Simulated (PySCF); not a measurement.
Gas-phase reaction: SiHCl₂ + HCl → SiH₂Cl + 2 Cl

Energies from PySCF, thermal terms from the rigid-rotor harmonic-oscillator model, ideal gas at 1 bar. † marks an energy on the PBE0/def2-TZVP geometry and frequencies. MP2 and CCSD(T) freeze the core. Open shells (unrestricted): SiHCl₂ (multiplicity 2), SiH₂Cl (multiplicity 2), Cl (multiplicity 2, electronic degeneracy 6); the rest are closed-shell singlets. Spin-orbit splitting is ignored; it lowers the true energy and changes the entropy of Cl. SiHCl₂, SiH₂Cl: computed as isolated molecules; such fragments, hydroxides, amides, oligomers or adducts are transient or little studied in the gas. MP2 isn't extrapolated to the basis-set limit; its ΔH°(298 K) is 471.7 kJ in def2-SVP and 526.2 kJ in def2-TZVPP. CCSD(T) isn't extrapolated to the basis-set limit; its ΔH°(298 K) is 448.3 kJ in def2-SVP and 492.2 kJ in def2-TZVPP. The harmonic model lacks anharmonicity and excited electronic states, which grow with temperature; levels with a mode under 35 cm⁻¹ are left out.

ΔH° and ΔS° at 298 K: CCSD(T)/def2-SVP† 448 kJ, 115 J/K; HF/def2-TZVP† 350 kJ, 115 J/K; M06-2X/def2-TZVP† 513 kJ, 115 J/K; MP2/def2-SVP† 472 kJ, 115 J/K; PBE/def2-TZVP† 526 kJ, 115 J/K.

Task: With the heat capacities included, give log10 K (1 bar) at 600, 800, 1600, 2000, 2500 K from CCSD(T)/def2-SVP†, HF/def2-TZVP†, M06-2X/def2-TZVP†, MP2/def2-SVP†, PBE/def2-TZVP†.

Result: 
| T (K) | CCSD(T)/def2-SVP† | HF/def2-TZVP† | M06-2X/def2-TZVP† | MP2/def2-SVP† | PBE/def2-TZVP† |
|---|---|---|---|---|---|
| 600 | -33.0 | -24.4 | -38.6 | -35.0 | -39.7 |
| 800 | -23.2 | -16.8 | -27.4 | -24.7 | -28.3 |
| 1600 | -8.5 | -5.2 | -10.6 | -9.2 | -11.0 |
| 2000 | -5.5 | -2.9 | -7.2 | -6.1 | -7.5 |
| 2500 | -3.1 | -1.0 | -4.5 | -3.6 | -4.7 |
